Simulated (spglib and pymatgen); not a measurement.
Sr3P14: one structure

An unreduced description of a crystal follows.

```yaml
crystal:
  lattice:
    - [-6.36835, -12.80170, 0.00000]
    - [0.00000, -12.80170, 0.00000]
    - [-6.33402, 0.00000, 9.92597]
  atoms:
    - { symbol: P, position: [0.56293, 0.19251, 0.80288] }
    - { symbol: P, position: [0.23213, 0.28311, 0.39488] }
    - { symbol: P, position: [0.37113, 0.61391, 0.43528] }
    - { symbol: P, position: [0.20683, 0.72221, 0.06908] }
    - { symbol: P, position: [0.52693, 0.35251, 0.07208] }
    - { symbol: P, position: [0.19943, 0.50611, 0.61498] }
    - { symbol: P, position: [0.98163, 0.80271, 0.10688] }
    - { symbol: P, position: [0.69863, 0.46031, 0.89238] }
    - { symbol: P, position: [0.32463, 0.81621, 0.52498] }
    - { symbol: P, position: [0.56293, 0.04611, 0.30288] }
    - { symbol: P, position: [0.57343, 0.06741, 0.48238] }
    - { symbol: P, position: [0.32463, 0.89901, 0.02498] }
    - { symbol: P, position: [0.98163, 0.59851, 0.60688] }
    - { symbol: P, position: [0.69123, 0.24421, 0.43828] }
    - { symbol: P, position: [0.91643, 0.16371, 0.40048] }
    - { symbol: P, position: [0.66593, 0.68331, 0.11248] }
    - { symbol: P, position: [0.20683, 0.22861, 0.56908] }
    - { symbol: P, position: [0.69123, 0.73781, 0.93828] }
    - { symbol: P, position: [0.52693, 0.95811, 0.57208] }
    - { symbol: P, position: [0.33513, 0.92031, 0.20448] }
    - { symbol: P, position: [0.66593, 0.34931, 0.61248] }
    - { symbol: P, position: [0.69863, 0.50691, 0.39238] }
    - { symbol: P, position: [0.91643, 0.36791, 0.90048] }
    - { symbol: P, position: [0.57343, 0.15021, 0.98238] }
    - { symbol: P, position: [0.19943, 0.45951, 0.11498] }
    - { symbol: P, position: [0.37113, 0.00831, 0.93528] }
    - { symbol: P, position: [0.33513, 0.77391, 0.70448] }
    - { symbol: P, position: [0.23213, 0.61711, 0.89488] }
    - { symbol: Sr, position: [0.75493, 0.52031, 0.64098] }
    - { symbol: Sr, position: [0.14313, 0.63211, 0.36638] }
    - { symbol: Sr, position: [0.75493, 0.33431, 0.14098] }
    - { symbol: Sr, position: [0.94903, 0.48321, 0.25368] }
    - { symbol: Sr, position: [0.14313, 0.44611, 0.86638] }
    - { symbol: Sr, position: [0.94903, 0.98321, 0.75368] }
```

**Question.** Reduce this cell to its standard setting and name the space group.

**Answer.** Monoclinic, point group 2/m, Pearson symbol mP34; the primitive cell holds 34 atoms. Sites, in one of the equivalent choices of origin:

Space group P2₁/c (No. 14); a = 6.3683 Å, b = 12.8017 Å, c = 11.7748 Å, α = γ = 90.00°, β = 122.54°

```json
[
 {"atom": "Sr", "site": "2c", "symmetry": "-1", "x": "0.0000", "y": "0.0000", "z": "0.5000"},
 {"atom": "Sr", "site": "4e", "symmetry": "1", "x": "0.1941", "y": "0.3430", "z": "0.3873"},
 {"atom": "P", "site": "4e", "symmetry": "1", "x": "0.3861", "y": "0.6768", "z": "0.0492"},
 {"atom": "P", "site": "4e", "symmetry": "1", "x": "0.2831", "y": "0.0830", "z": "0.3588"},
 {"atom": "P", "site": "4e", "symmetry": "1", "x": "0.6244", "y": "0.2086", "z": "0.2713"},
 {"atom": "P", "site": "4e", "symmetry": "1", "x": "0.5779", "y": "0.0528", "z": "0.1816"},
 {"atom": "P", "site": "4e", "symmetry": "1", "x": "0.2504", "y": "0.2733", "z": "0.1387"},
 {"atom": "P", "site": "4e", "symmetry": "1", "x": "0.2578", "y": "0.0032", "z": "0.1846"},
 {"atom": "P", "site": "4e", "symmetry": "1", "x": "0.0326", "y": "0.1479", "z": "0.1468"}
]
```

Structure: Materials Project mp-1853, relaxed with DFT. Worked out with spglib and pymatgen to 0.01 Å.
